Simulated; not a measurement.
A self-consistent single point of CuZn (P4mm, 2 atoms in the cell) with the unnamed code.

Method of the run: PBE (plane waves, PAW; the unnamed code).

The change in words: lattice scaled by 0.98; basis.ecutwfc: 420 eV → 335 eV. Reference geometry:
```
CuZn
1.0
    2.94115     0.00000     0.00000
    0.00000     2.94115     0.00000
    0.00000     0.00000     2.94115
Zn Cu
1 1
Direct
  0.50000   0.50000   0.51700
  0.00000   0.00000   0.00000
```

Reference input (self-consistent single point, DFT, PBE, plane waves, default PAW files): basis.ecutwfc = 420 eV; kpoints.mp_grid.grid = 11 11 11; hamiltonian.xc = pbe; hamiltonian.pseudopotentials = {kind: paw} (the program's default PAW files); scf.occupations.method = gaussian; scf.occupations.width = 0.1 eV. This run's input differs from it in these lines:

Input for the unnamed code:
```diff
@@ -2,10 +2,10 @@
   lattice:
-    - [2.94115000, 0.00000000, 0.00000000]
-    - [0.00000000, 2.94115000, 0.00000000]
-    - [0.00000000, 0.00000000, 2.94115000]
+    - [2.88232700, 0.00000000, 0.00000000]
+    - [0.00000000, 2.88232700, 0.00000000]
+    - [0.00000000, 0.00000000, 2.88232700]
   atoms:
-    - { symbol: Zn, position_ang: [1.47057500, 1.47057500, 1.52057455] }
+    - { symbol: Zn, position_ang: [1.44116350, 1.44116350, 1.49016306] }
     - { symbol: Cu, position_ang: [0.00000000, 0.00000000, 0.00000000] }
 basis:
-  ecutwfc: 420.0 eV
+  ecutwfc: 335.0 eV
 kpoints:
```

Output (repeated stretches shortened):

```
SCF iter   1: F=—  HF=-9944.255387 eV  |F-HF|=—  |Δ(HF+E_count)|=         —  Δρ=2.75e-3  dr2=1.08e-3  ethr=1.77e-3  ⟨swp⟩=4.2  Hψ=10010  notcnv=0
all-band conjugate gradients solve this SCF's bands
preconditioner: auto → none
SCF iter   2: F=—  HF=-9944.255397 eV  |F-HF|=—  |Δ(HF+E_count)|=   1.01e-5  Δρ=2.40e-3  dr2=7.17e-4  ethr=3.48e-6  ⟨swp⟩=2.0  Hψ=5372  notcnv=0
SCF iter   3: F=—  HF=-9944.255457 eV  |F-HF|=—  |Δ(HF+E_count)|=   5.99e-5  Δρ=1.15e-3  dr2=1.71e-4  ethr=2.31e-6  ⟨swp⟩=2.0  Hψ=3312  notcnv=0
SCF iter   4: F=—  HF=-9944.255351 eV  |F-HF|=—  |Δ(HF+E_count)|=   1.06e-4  Δρ=5.54e-5  dr2=6.24e-7  ethr=5.50e-7  ⟨swp⟩=2.0  Hψ=3912  notcnv=0
SCF iter   5: F=—  HF=-9944.255344 eV  |F-HF|=—  |Δ(HF+E_count)|=   7.30e-6  Δρ=3.01e-5  dr2=7.65e-8  ethr=2.01e-9  ⟨swp⟩=2.0  Hψ=3955  notcnv=0
SCF iter   6: F=-9944.255344 eV  HF=-9944.255344 eV  |F-HF|=1.29e-9  |Δ(HF+E_count)|=   3.63e-8  Δρ=4.70e-6  dr2=4.13e-9  ethr=2.47e-10  ⟨swp⟩=3.0  Hψ=8847  notcnv=0
SCF 1 converged in 6 iterations: F = -9944.255344 eV  dr2 = 4.13e-9
Free energy (F): -9944.255344 eV
Internal energy: -9944.253204 eV  (E = F + TS)
E sigma→0 (E₀):  -9944.254274 eV
Entropy (-TS):   -0.002140 eV (-1.070 meV/atom)
Fermi energy:    15.692107 eV
--- Forces (eV/Å), atoms counted from 1 ---
  atom   1  Zn     0.00000000     0.00000000    -0.31571554
  atom   2  Cu     0.00000000     0.00000000     0.31571828
--- Stress (GPa, compression-positive) ---
       12.874481       0.000000       0.000000
        0.000000      12.874481       0.000000
        0.000000       0.000000      12.674644
  P = ⅓ Tr σ = 12.8079 GPa (128.079 kbar)
  The stress holds the Pulay correction. Without it, at fixed plane waves, as pw.x and ABINIT print it: P = 7.0795 GPa
```

The run converged in 6 iterations. Against the reference run the free energy rises by 62.3 meV/atom, the pressure goes from 2.80 to 12.81 GPa and the largest force goes from 0.247 to 0.316 eV/Å.

The starting cell has typed, rounded lattice constants, without a prior relaxation at this level. Its lattice was rescaled by up to half a per cent. One atom was moved a little off its site on purpose. For this run, on top of that: lattice scaled by 0.98. Spin polarisation is off. The unnamed code's pressure includes its estimate of the finite-basis (Pulay) stress. Without the estimate this run gives 7.08 GPa. The cutoff lies below the one recommended for these files.
